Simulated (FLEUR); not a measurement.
# Collinear magnetic orders of 1 ML Fe on Os(0001), fcc site, 1 substrate layers with FLEUR

A self-consistent run ends on one state, which hangs on the start. Several orders of 1 ML Fe on Os(0001), fcc site, 1 substrate layers are started in FLEUR and their energies compared.

Main program and level: FLEUR MaX-R8.1; PBEsol; all-electron FLAPW film, Dirac cores, scalar-relativistic bands.

Report form: the programs' logs are mostly left out.

### Step 1. Set-up

The cell holds 2 atoms: 1 Os and 1 Fe. Its edges and angles: a = 2.734 Å, b = 2.734 Å, c = 16.100 Å, α = 90.0°, β = 90.0°, γ = 120.0°. Pseudomorphic film on a typed substrate lattice, hard-sphere layer spacings, unrelaxed. Vacuum lies along c.

Structure file:

```xyz
2
Lattice="2.7341 0.0000 0.0000 -1.3671 2.3678 0.0000 0.0000 0.0000 16.0999" Properties=species:S:1:pos:R:3
Os    0.0000    0.0000    7.0000
Fe    1.3671    0.7893    9.0999
```

The settings of this session are cheaper than careful work needs (see the inputs), so it shows what such settings give, not the properties of the crystal.

### Step 2. Start 1: ferro +

The parallel start is the test of whether parallel moments hold.

inpgen writes inp.xml from crystal.txt; cutoffs, mixing, functional, smearing and local orbitals are then set in the file. The k list default-1 (kpts.xml, not shown) is a Γ-centred 12×12×1 mesh; where the ranks do not divide the number of points, some are split in two of half the weight.

Contents of inp.xml:

```
<?xml version="1.0" encoding="UTF-8" standalone="no"?>
<fleurInput fleurInputVersion="0.39">
   <comment>
      FeOs
   </comment>
   <calculationSetup>
      <cutoffs Kmax="3.6" Gmax="10.8" GmaxXC="10.8" numbands="0"/>
      <scfLoop itmax="120" minDistance="0.00002" maxIterBroyd="15" imix="Anderson" alpha="0.03" precondParam="0.0" spinf="2.0" sdNocoIR="T"/>
      <coreElectrons ctail="T" frcor="F" kcrel="0" coretail_lmax="0"/>
      <xcFunctional name="PBEs" relativisticCorrections="F"/>
      <magnetism jspins="2"/>
      <soc l_soc="F" theta="0.0" phi="0.0" spav="F"/>
      <expertModes spex="0" secvar="F"/>
      <geometryOptimization l_f="F" forcealpha="1.0" forcemix="BFGS" epsdisp="0.00001" epsforce="0.00001"/>
      <ldaU l_linMix="F" mixParam="0.05" spinf="1.0"/>
   </calculationSetup>
   <cell>
      <bzIntegration valenceElectrons="30.0" mode="hist" fermiSmearingEnergy="0.00918733">
         <kPointListSelection listName="default-1"/>
         <xi:include xmlns:xi="http://www.w3.org/2001/XInclude" href="kpts.xml"> </xi:include>
      </bzIntegration>
      <xi:include xmlns:xi="http://www.w3.org/2001/XInclude" href="sym.xml"> </xi:include>
      <filmLattice scale="1.0" dVac="9.49" dTilda="11.99">
         <bravaisMatrixFilm>
            <row-1>    5.1667001356448914     0.0000000143052268</row-1>
            <row-2>   -2.5833500802096001     4.4744935640505812</row-2>
         </bravaisMatrixFilm>
         <vacuumEnergyParameters vacuum="1" spinUp="-.25" spinDown="-.25"/>
         <vacuumEnergyParameters vacuum="2" spinUp="-.25" spinDown="-.25"/>
      </filmLattice>
   </cell>
   <atomSpecies>
      <species name="Osmium (Os)" element="Os" atomicNumber="76">
         <mtSphere radius="2.36" gridPoints="781" logIncrement="0.017"/>
         <atomicCutoffs lmax="8" lnonsphr="6"/>
         <electronConfig flipSpins="F">
            <coreConfig>(1s1/2) (2s1/2) (2p1/2) (2p3/2) (3s1/2) (3p1/2) (3p3/2) (4s1/2) (3d3/2) (3d5/2) (4p1/2) (4p3/2) (5s1/2) (4d3/2) (4d5/2) (4f5/2) (4f7/2)</coreConfig>
            <valenceConfig>(5p1/2) (5p3/2) (6s1/2) (5d3/2) (5d5/2)</valenceConfig>
            <stateOccupation state="(5d3/2)" spinUp="1.200000" spinDown="1.200000"/>
            <stateOccupation state="(5d5/2)" spinUp="1.800000" spinDown="1.800000"/>
         </electronConfig>
         <energyParameters s="6" p="6" d="5" f="5"/>
         <lo type="SCLO" l="1" n="5" eDeriv="0"/>
      </species>
      <species name="Iron (Fe) 2.800" element="Fe" atomicNumber="26">
         <mtSphere radius="2.36" gridPoints="781" logIncrement="0.016"/>
         <atomicCutoffs lmax="8" lnonsphr="6"/>
         <electronConfig flipSpins="F">
            <coreConfig>(1s1/2) (2s1/2) (2p1/2) (2p3/2)</coreConfig>
            <valenceConfig>(3s1/2) (3p1/2) (3p3/2) (4s1/2) (3d3/2) (3d5/2)</valenceConfig>
            <stateOccupation state="(3d3/2)" spinUp="1.4" spinDown="1.0"/>
            <stateOccupation state="(3d5/2)" spinUp="3.0" spinDown="0.6"/>
         </electronConfig>
         <energyParameters s="4" p="4" d="3" f="4"/>
         <lo type="SCLO" l="0" n="3" eDeriv="0"/>
         <lo type="SCLO" l="1" n="3" eDeriv="0"/>
      </species>
   </atomSpecies>
   <atomGroups>
      <atomGroup species="Osmium (Os)">
         <filmPos label="                   1">.0000000000 .0000000000 -1.9841285849</filmPos>
         <force calculate="T" relaxXYZ="TTT"/>
      </atomGroup>
      <atomGroup species="Iron (Fe) 2.800">
         <filmPos label="                   2">-1.000/3.000 1.000/3.000 1.9841285849</filmPos>
         <force calculate="T" relaxXYZ="TTT"/>
      </atomGroup>
   </atomGroups>
   <output dos="F" band="F" slice="F">
      <bandDOS minEnergy="-.5*Htr" maxEnergy="0.5*Htr" sigma="0.015" storeEVData="T"/>
      <plotting iplot="0" polar="F">
         <plot TwoD="T" vec1="  1.0  0.0  0.0" vec2="  0.0  1.0  0.0" vec3="  0.0  0.0  1.0" zero="  0.0  0.0 -0.5" file="plot"/>
      </plotting>
      <moessbauerParams electricFieldGradient="F" isomerShift="F" coreHyperfine="F" valenceHyperfine="F"/>
   </output>
</fleurInput>
```

Contents of crystal.txt:

```
FeOs
&input film=T cartesian=F /
2.73409996739  0.00000000757  0.00000000000
-1.36704999025  2.36780002446  0.00000000000
0.00000000000  0.00000000000  1.00000000000
1.8897261246
1.0 1.0 1.0

2
76 0.00000000000  0.00000000000  -1.98412858494
26 0.66666666667  0.33333333333  1.98412858494 : 2.800

&kpt div1=12 div2=12 div3=1 gamma=T /
```

Run with:

```bash
> OMP_NUM_THREADS=1 inpgen -f crystal.txt > inpgen.log  # inp.xml is then edited as shown
> OMP_NUM_THREADS=1 mpirun -n 4 fleur_MPI > fleur.log
```

Wall time 34 s (4 MPI ranks of Intel Xeon 6975P-C (Granite Rapids), shared host); peak memory 0.31 GiB; 2.3 min of CPU time.

Numbers from this step:

| Quantity | Value |
| --- | --- |
| free energy | -504733.0609 eV |
| program's band gap on this mesh (in a metal only a level spacing) | 0.007921 eV |
| magnetization | 2.523 μB |
| final state | ferromagnetic, with opposed induced moments |
| largest moment | 2.644 μB |

After 37 cycles the largest moment stands at 2.64 μB.

### Step 3. Order 2, typed as antiferro q=(0,1/2,0) +-

Reversing part of the moments tests the sign of the couplings between them.

The cell is doubled to 4 atoms to hold this order. The mesh is halved along the doubled vector, so that both cells sample the same points. The k list default-1 (kpts.xml, not shown) is a Γ-centred 12×6×1 mesh.

inp.xml: that of step 2 with these lines changed.

```diff
@@ -17,3 +17,3 @@
    <cell>
-      <bzIntegration valenceElectrons="30.0" mode="hist" fermiSmearingEnergy="0.00918733">
+      <bzIntegration valenceElectrons="60.0" mode="hist" fermiSmearingEnergy="0.00918733">
          <kPointListSelection listName="default-1"/>
@@ -24,4 +24,4 @@
          <bravaisMatrixFilm>
-            <row-1>    5.1667001356448914     0.0000000143052268</row-1>
-            <row-2>   -2.5833500802096001     4.4744935640505812</row-2>
+            <row-1>    5.1667001972688604     0.0000000000000000</row-1>
+            <row-2>   -5.1667001972688604     8.9489870356557599</row-2>
          </bravaisMatrixFilm>
@@ -57,2 +57,15 @@
       </species>
+      <species name="Iron (Fe) -2.800" element="Fe" atomicNumber="26">
+         <mtSphere radius="2.36" gridPoints="781" logIncrement="0.016"/>
+         <atomicCutoffs lmax="8" lnonsphr="6"/>
+         <electronConfig flipSpins="F">
+            <coreConfig>(1s1/2) (2s1/2) (2p1/2) (2p3/2)</coreConfig>
+            <valenceConfig>(3s1/2) (3p1/2) (3p3/2) (4s1/2) (3d3/2) (3d5/2)</valenceConfig>
+            <stateOccupation state="(3d3/2)" spinUp="1.0" spinDown="1.4"/>
+            <stateOccupation state="(3d5/2)" spinUp="0.6" spinDown="3.0"/>
+         </electronConfig>
+         <energyParameters s="4" p="4" d="3" f="4"/>
+         <lo type="SCLO" l="0" n="3" eDeriv="0"/>
+         <lo type="SCLO" l="1" n="3" eDeriv="0"/>
+      </species>
    </atomSpecies>
@@ -63,4 +76,12 @@
       </atomGroup>
+      <atomGroup species="Osmium (Os)">
+         <filmPos label="                   2">.0000000000 1.000/2.000 -1.9841285849</filmPos>
+         <force calculate="T" relaxXYZ="TTT"/>
+      </atomGroup>
       <atomGroup species="Iron (Fe) 2.800">
-         <filmPos label="                   2">-1.000/3.000 1.000/3.000 1.9841285849</filmPos>
+         <filmPos label="                   3">-1.000/3.000 1.000/6.000 1.9841285849</filmPos>
+         <force calculate="T" relaxXYZ="TTT"/>
+      </atomGroup>
+      <atomGroup species="Iron (Fe) -2.800">
+         <filmPos label="                   4">-1.000/3.000 -1.000/3.000 1.9841285849</filmPos>
          <force calculate="T" relaxXYZ="TTT"/>
```

Contents of crystal.txt:

```
FeOs
&input film=T cartesian=F /
2.73410000000  0.00000000000  0.00000000000
-2.73410000000  4.73560000000  0.00000000000
0.00000000000  0.00000000000  1.00000000000
1.8897261246
1.0 1.0 1.0

4
76 0.00000000000  0.00000000000  -1.98412858494
76 0.00000000000  0.50000000000  -1.98412858494
26 0.66666650000  0.16666650000  1.98412858494 : 2.800
26 0.66666650000  0.66666650000  1.98412858494 : -2.800

&kpt div1=12 div2=6 div3=1 gamma=T /
```

It took 3.1 min on 4 MPI ranks; peak memory 1.2 GiB.

Spin moment in the muffin-tin sphere by atom:

```csv
atom,spin moment in the muffin-tin sphere (μB)
Os1,-0.01
Os2,0.01
Fe3,2.63
Fe4,-2.63
```

Read from the output:

| Quantity | Value |
| --- | --- |
| free energy | -1009466.1932 eV |
| program's band gap on this mesh (in a metal only a level spacing) | 0.003489 eV |
| magnetization | 0 μB |
| final state | antiferromagnetic |

It lies 35.7 meV a seeded atom under the first start, and its largest moment is 2.63 μB against 2.64 μB.

### Step 4. Run 3 (no spin polarisation)

Without spin polarisation no moment can form, so the difference from the other runs is what forming moments gains.

The k list default-1 (kpts.xml, not shown) is a Γ-centred 12×12×1 mesh.

inp.xml: that of step 3 with these lines changed.

```diff
@@ -10,3 +10,3 @@
       <xcFunctional name="PBEs" relativisticCorrections="F"/>
-      <magnetism jspins="2"/>
+      <magnetism jspins="1"/>
       <soc l_soc="F" theta="0.0" phi="0.0" spav="F"/>
@@ -17,3 +17,3 @@
    <cell>
-      <bzIntegration valenceElectrons="60.0" mode="hist" fermiSmearingEnergy="0.00918733">
+      <bzIntegration valenceElectrons="30.0" mode="hist" fermiSmearingEnergy="0.00918733">
          <kPointListSelection listName="default-1"/>
@@ -24,4 +24,4 @@
          <bravaisMatrixFilm>
-            <row-1>    5.1667001972688604     0.0000000000000000</row-1>
-            <row-2>   -5.1667001972688604     8.9489870356557599</row-2>
+            <row-1>    5.1667001356448914     0.0000000143052268</row-1>
+            <row-2>   -2.5833500802096001     4.4744935640505812</row-2>
          </bravaisMatrixFilm>
@@ -44,3 +44,3 @@
       </species>
-      <species name="Iron (Fe) 2.800" element="Fe" atomicNumber="26">
+      <species name="Iron (Fe)" element="Fe" atomicNumber="26">
          <mtSphere radius="2.36" gridPoints="781" logIncrement="0.016"/>
@@ -50,17 +50,4 @@
             <valenceConfig>(3s1/2) (3p1/2) (3p3/2) (4s1/2) (3d3/2) (3d5/2)</valenceConfig>
-            <stateOccupation state="(3d3/2)" spinUp="1.4" spinDown="1.0"/>
-            <stateOccupation state="(3d5/2)" spinUp="3.0" spinDown="0.6"/>
-         </electronConfig>
-         <energyParameters s="4" p="4" d="3" f="4"/>
-         <lo type="SCLO" l="0" n="3" eDeriv="0"/>
-         <lo type="SCLO" l="1" n="3" eDeriv="0"/>
-      </species>
-      <species name="Iron (Fe) -2.800" element="Fe" atomicNumber="26">
-         <mtSphere radius="2.36" gridPoints="781" logIncrement="0.016"/>
-         <atomicCutoffs lmax="8" lnonsphr="6"/>
-         <electronConfig flipSpins="F">
-            <coreConfig>(1s1/2) (2s1/2) (2p1/2) (2p3/2)</coreConfig>
-            <valenceConfig>(3s1/2) (3p1/2) (3p3/2) (4s1/2) (3d3/2) (3d5/2)</valenceConfig>
-            <stateOccupation state="(3d3/2)" spinUp="1.0" spinDown="1.4"/>
-            <stateOccupation state="(3d5/2)" spinUp="0.6" spinDown="3.0"/>
+            <stateOccupation state="(3d3/2)" spinUp="1.200000" spinDown="1.200000"/>
+            <stateOccupation state="(3d5/2)" spinUp="1.800000" spinDown="1.800000"/>
          </electronConfig>
@@ -76,12 +63,4 @@
       </atomGroup>
-      <atomGroup species="Osmium (Os)">
-         <filmPos label="                   2">.0000000000 1.000/2.000 -1.9841285849</filmPos>
-         <force calculate="T" relaxXYZ="TTT"/>
-      </atomGroup>
-      <atomGroup species="Iron (Fe) 2.800">
-         <filmPos label="                   3">-1.000/3.000 1.000/6.000 1.9841285849</filmPos>
-         <force calculate="T" relaxXYZ="TTT"/>
-      </atomGroup>
-      <atomGroup species="Iron (Fe) -2.800">
-         <filmPos label="                   4">-1.000/3.000 -1.000/3.000 1.9841285849</filmPos>
+      <atomGroup species="Iron (Fe)">
+         <filmPos label="                   2">-1.000/3.000 1.000/3.000 1.9841285849</filmPos>
          <force calculate="T" relaxXYZ="TTT"/>
```

Contents of crystal.txt:

```
FeOs
&input film=T cartesian=F /
2.73409996739  0.00000000757  0.00000000000
-1.36704999025  2.36780002446  0.00000000000
0.00000000000  0.00000000000  1.00000000000
1.8897261246
1.0 1.0 1.0

2
76 0.00000000000  0.00000000000  -1.98412858494
26 0.66666666667  0.33333333333  1.98412858494

&kpt div1=12 div2=12 div3=1 gamma=T /
```

Elapsed: 14 s, on 4 MPI ranks; peak memory 0.26 GiB; 55 s of CPU time.

Numbers from this step:

```
free energy                                                       : -504732.7719 eV
program's band gap on this mesh (in a metal only a level spacing) : 0.04220 eV
final state                                                       : non-magnetic (no spin polarisation)
```

It lies 289 meV a seeded atom over the first start.

### Step 5. Energies of the orders

Free energies are divided by the number of seeded atoms, so that cells of unlike size compare. Wavevectors q in the names are fractions of the primitive cell's reciprocal vectors.

Orders:

```csv
start,final state,typed order kept,energy over the lowest (meV a seeded atom),largest sphere moment (μB),net moment (μB a primitive cell),mesh matched,CPU time (s)
ferro +,"ferromagnetic, with opposed induced moments",yes,35.67,2.644,2.523,yes,135.2
"antiferro q=(0,1/2,0) +-",antiferromagnetic,yes,0,2.626,0,yes,747
no spin polarisation,non-magnetic,-,324.7,0,0,yes,54.58
```

### Step 6. Spin–orbit coupling, moments along z

Spin–orbit coupling ties the spins to the lattice and lets orbital moments form.

A new self-consistent run of the start antiferro q=(0,1/2,0) +-, with the moments along z. The k list default-1 (kpts.xml, not shown) is a Γ-centred 12×6×1 mesh.

inp.xml: that of step 2 with these lines changed.

```diff
@@ -6,3 +6,3 @@
    <calculationSetup>
-      <cutoffs Kmax="3.6" Gmax="10.8" GmaxXC="10.8" numbands="0"/>
+      <cutoffs Kmax="3.6" Gmax="10.8" GmaxXC="10.8" numbands="140"/>
       <scfLoop itmax="120" minDistance="0.00002" maxIterBroyd="15" imix="Anderson" alpha="0.03" precondParam="0.0" spinf="2.0" sdNocoIR="T"/>
@@ -11,3 +11,3 @@
       <magnetism jspins="2"/>
-      <soc l_soc="F" theta="0.0" phi="0.0" spav="F"/>
+      <soc l_soc="T" theta="0.0" phi="0.0" spav="F"/>
       <expertModes spex="0" secvar="F"/>
@@ -17,3 +17,3 @@
    <cell>
-      <bzIntegration valenceElectrons="30.0" mode="hist" fermiSmearingEnergy="0.00918733">
+      <bzIntegration valenceElectrons="60.0" mode="hist" fermiSmearingEnergy="0.00918733">
          <kPointListSelection listName="default-1"/>
@@ -24,4 +24,4 @@
          <bravaisMatrixFilm>
-            <row-1>    5.1667001356448914     0.0000000143052268</row-1>
-            <row-2>   -2.5833500802096001     4.4744935640505812</row-2>
+            <row-1>    5.1667001972688604     0.0000000000000000</row-1>
+            <row-2>   -5.1667001972688604     8.9489870356557599</row-2>
          </bravaisMatrixFilm>
@@ -57,2 +57,15 @@
       </species>
+      <species name="Iron (Fe) -2.800" element="Fe" atomicNumber="26">
+         <mtSphere radius="2.36" gridPoints="781" logIncrement="0.016"/>
+         <atomicCutoffs lmax="8" lnonsphr="6"/>
+         <electronConfig flipSpins="F">
+            <coreConfig>(1s1/2) (2s1/2) (2p1/2) (2p3/2)</coreConfig>
+            <valenceConfig>(3s1/2) (3p1/2) (3p3/2) (4s1/2) (3d3/2) (3d5/2)</valenceConfig>
+            <stateOccupation state="(3d3/2)" spinUp="1.0" spinDown="1.4"/>
+            <stateOccupation state="(3d5/2)" spinUp="0.6" spinDown="3.0"/>
+         </electronConfig>
+         <energyParameters s="4" p="4" d="3" f="4"/>
+         <lo type="SCLO" l="0" n="3" eDeriv="0"/>
+         <lo type="SCLO" l="1" n="3" eDeriv="0"/>
+      </species>
    </atomSpecies>
@@ -63,4 +76,12 @@
       </atomGroup>
+      <atomGroup species="Osmium (Os)">
+         <filmPos label="                   2">.0000000000 1.000/2.000 -1.9841285849</filmPos>
+         <force calculate="T" relaxXYZ="TTT"/>
+      </atomGroup>
       <atomGroup species="Iron (Fe) 2.800">
-         <filmPos label="                   2">-1.000/3.000 1.000/3.000 1.9841285849</filmPos>
+         <filmPos label="                   3">-1.000/3.000 1.000/6.000 1.9841285849</filmPos>
+         <force calculate="T" relaxXYZ="TTT"/>
+      </atomGroup>
+      <atomGroup species="Iron (Fe) -2.800">
+         <filmPos label="                   4">-1.000/3.000 -1.000/3.000 1.9841285849</filmPos>
          <force calculate="T" relaxXYZ="TTT"/>
```

Contents of crystal.txt:

```
FeOs
&input film=T cartesian=F /
2.73410000000  0.00000000000  0.00000000000
-2.73410000000  4.73560000000  0.00000000000
0.00000000000  0.00000000000  1.00000000000
1.8897261246
1.0 1.0 1.0

4
76 0.00000000000  0.00000000000  -1.98412858494
76 0.00000000000  0.50000000000  -1.98412858494
26 0.66666650000  0.16666650000  1.98412858494 : 2.800
26 0.66666650000  0.66666650000  1.98412858494 : -2.800

&soc 0.0000000 0.0000000 /
&kpt div1=12 div2=6 div3=1 gamma=T /
```

Elapsed: 8.6 min, on 4 MPI ranks; peak memory 1.4 GiB; 34 min of CPU time.

Spin moment in the muffin-tin sphere by atom:

```csv
atom,spin moment in the muffin-tin sphere (μB)
Os1,0.00
Os2,0.00
Fe3,2.62
Fe4,-2.62
```

This step gave:

* free energy: -1009468.3349 eV
* program's band gap on this mesh (in a metal only a level spacing): 3.88e-8 eV
* magnetization: 0 μB
* final state: antiferromagnetic
* orbital moment along the spin: 0.08451 μB

Orbital moment in the sphere, along the spin axis by atom:

```csv
atom,"orbital moment in the sphere, along the spin axis (μB)"
Os1,-0.0016
Os2,0.0016
Fe3,0.0845
Fe4,-0.0845
```

### Step 7. Results

| Quantity | Value |
| --- | --- |
| lowest state found | antiferromagnetic (typed antiferro q=(0,1/2,0) +-) |
| largest site spin moment | 2.63 μB |
| next finished state | ferromagnetic, with opposed induced moments, 35.7 meV a seeded atom higher |
| energy gained by spin polarisation | 325 meV a seeded atom |
| orbital moment on the atom of largest spin, along its spin (spin–orbit run) | 0.0845 μB |

In words: The lowest state found is antiferromagnetic, reached from the start antiferro q=(0,1/2,0) +-, with moments up to 2.63 μB. The next finished state costs 36 meV a seeded atom. Forming the largest moments gains far more than ordering them, so they should outlast the ordering temperature. The orbital moment is parallel to the spin. Only 3 starts were tried; other patterns of signs, canted and longer-period orders were not. With one substrate layer the cell is a free-standing, unrelaxed film and no surface; fcc and hcp sites are then the same.

[Logs and program files are shortened in this print: banners, set-up blocks, solver, clock and traceback lines can be left out without a mark of their own.]

[Logs are printed without paths, hosts, clocks, repeated set-up lines and the standing remarks that a program may print on its own settings, such as how far it seeks lower states.]

[Hosts, paths, dates, database ids (printed as entryN), source tags and the programs' standing remarks are cut or masked in the printed files.]

[Where a cell is said to come from a database of computed structures, the database is the Materials Project.]
